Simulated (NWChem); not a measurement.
Molecule: C₅H₅F; SMILES C=C=C/C=C/F

```xyz
11

C      0.8625    -2.6068     0.0000
C     -0.0687    -1.6902     0.0000
C     -1.0107    -0.7688     0.0000
C     -0.8274     0.6841     0.0000
C      0.3498     1.3140     0.0000
F      0.4345     2.6393     0.0000
H      1.2683    -3.0093     0.9359
H      1.2683    -3.0093    -0.9359
H     -2.0497    -1.1204     0.0000
H     -1.7291     1.3025     0.0000
H      1.3274     0.8218     0.0000
```
Atoms are numbered in this order, from 1.

All runs: NWChem. Pople sets run with spherical d functions. STO-3G and 3-21G are far too small for this property and stand as cheap habits. Geometry: optimised at PBE0/def2-SVP. Field at 589 nm.

For level B3LYP/STO-3G:

| Quantity | Value |
|---|---|
| isotropic polarisability (bohr³) | 36.3 |
| anisotropy (bohr³) | 48.9 |

Task: How do the values read with level B3LYP/6-31G* instead?

Result: The isotropic polarisability (bohr³) is 57.6 and the anisotropy (bohr³) is 60.4.
